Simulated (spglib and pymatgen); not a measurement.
## Rb₂ScAgBr₆: a form to analyse

Here is the system:

```
CELL_PARAMETERS angstrom
      0.00000     5.53465     5.53465
      5.53465     0.00000     5.53465
      5.53465     5.53465     0.00000
ATOMIC_POSITIONS crystal
  Rb 0.75000 0.75000 0.75000
  Rb 0.25000 0.25000 0.25000
  Sc 0.00000 0.00000 0.00000
  Ag 0.50000 0.50000 0.50000
  Br 0.75905 0.24095 0.24095
  Br 0.24095 0.75905 0.75905
  Br 0.24095 0.75905 0.24095
  Br 0.75905 0.24095 0.75905
  Br 0.24095 0.24095 0.75905
  Br 0.75905 0.75905 0.24095
```

Q: Reduce this cell to its standard setting and name the space group.

A: Cubic, point group m-3m, Pearson symbol cF40; the primitive cell holds 10 atoms. Sites, in one of the equivalent choices of origin:

Space group Fm-3m (No. 225); a = b = c = 11.069 Å, α = β = γ = 90.00°

| atom | site | symmetry | x | y | z |
|---|---|---|---|---|---|
| Rb | 8c | -43m | 0.2500 | 0.2500 | 0.2500 |
| Sc | 4a | m-3m | 0.0000 | 0.0000 | 0.0000 |
| Ag | 4b | m-3m | 0.5000 | 0.5000 | 0.5000 |
| Br | 24e | 4m.m | 0.0000 | 0.0000 | 0.2409 |

The structure is the DFT-relaxed one (GGA, GGA+U or r2SCAN) of Materials Project entry mp-1111726. Analysis: spglib and pymatgen, 0.01 Å.
